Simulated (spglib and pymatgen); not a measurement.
YbAlAu structure problem

```yaml
crystal:
  lattice:
    - [7.17360, 0.00000, 0.00000]
    - [0.00000, 4.48866, 0.00000]
    - [0.00000, 0.00000, 7.92197]
  atoms:
    - { symbol: Yb, position: [0.47258, 0.75000, 0.17556] }
    - { symbol: Yb, position: [0.52742, 0.25000, 0.82444] }
    - { symbol: Yb, position: [0.02742, 0.25000, 0.67556] }
    - { symbol: Yb, position: [0.97258, 0.75000, 0.32444] }
    - { symbol: Al, position: [0.64135, 0.25000, 0.44117] }
    - { symbol: Al, position: [0.35865, 0.75000, 0.55883] }
    - { symbol: Al, position: [0.85865, 0.75000, 0.94117] }
    - { symbol: Al, position: [0.14135, 0.25000, 0.05883] }
    - { symbol: Au, position: [0.77900, 0.25000, 0.12821] }
    - { symbol: Au, position: [0.22100, 0.75000, 0.87179] }
    - { symbol: Au, position: [0.72100, 0.75000, 0.62821] }
    - { symbol: Au, position: [0.27900, 0.25000, 0.37179] }
```

Problem. Give it as an XYZ file.

Solution. 
```xyz
12
Lattice="7.1736 0.0000 0.0000 0.0000 4.4887 0.0000 0.0000 0.0000 7.9220" Properties=species:S:1:pos:R:3 pbc="T T T"
Yb     3.3901     3.3665     1.3908
Yb     3.7835     1.1222     6.5312
Yb     0.1967     1.1222     5.3518
Yb     6.9769     3.3665     2.5702
Al     4.6008     1.1222     3.4949
Al     2.5728     3.3665     4.4270
Al     6.1596     3.3665     7.4559
Al     1.0140     1.1222     0.4660
Au     5.5882     1.1222     1.0157
Au     1.5854     3.3665     6.9063
Au     5.1722     3.3665     4.9767
Au     2.0014     1.1222     2.9453
```

Structure: Materials Project mp-12784, relaxed with DFT. Worked out with spglib and pymatgen to 0.01 Å.
